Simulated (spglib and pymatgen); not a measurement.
Simulated powder pattern, Cu Kα1, λ = 1.54056 Å (kinematic, ideal powder, no thermal factors, no anomalous dispersion; the 14 strongest lines at most, above 1 %, up to 2θ = 90°):

| 2θ (°) | I/Imax (%) |
|---|---|
| 21.82 | 3.0 |
| 31.05 | 100 |
| 38.27 | 2.4 |
| 44.49 | 35 |
| 55.24 | 39 |
| 64.73 | 21 |
| 73.53 | 17 |
| 81.94 | 6.9 |

**Question.** Which structure gives this pattern?
A) LiNbO2, P6₃/mmc (No. 194), a = b = 2.9218 Å, c = 10.4510 Å, α = β = 90.00°, γ = 120.00°
B) SrHfO3, Pm-3m (No. 221), a = b = c = 4.1412 Å, α = β = γ = 90.00°
C) LiNbO3, R-3, hexagonal axes (No. 148), a = b = 5.2849 Å, c = 14.5379 Å, α = β = 90.00°, γ = 120.00°
D) SrNbO3, Pm-3m (No. 221), a = b = c = 4.0697 Å, α = β = γ = 90.00°

**Answer.** D, SrNbO3, Pm-3m (No. 221), a = b = c = 4.0697 Å, α = β = γ = 90.00°

Other candidates: LiNbO2, DFT-relaxed, Materials Project mp-3924; LiNbO3, DFT-relaxed, Materials Project mp-1078377; SrHfO3, DFT-relaxed, Materials Project mp-4551.

Structure: Materials Project mp-7006, relaxed with DFT. By spglib and pymatgen, symprec 0.01 Å.
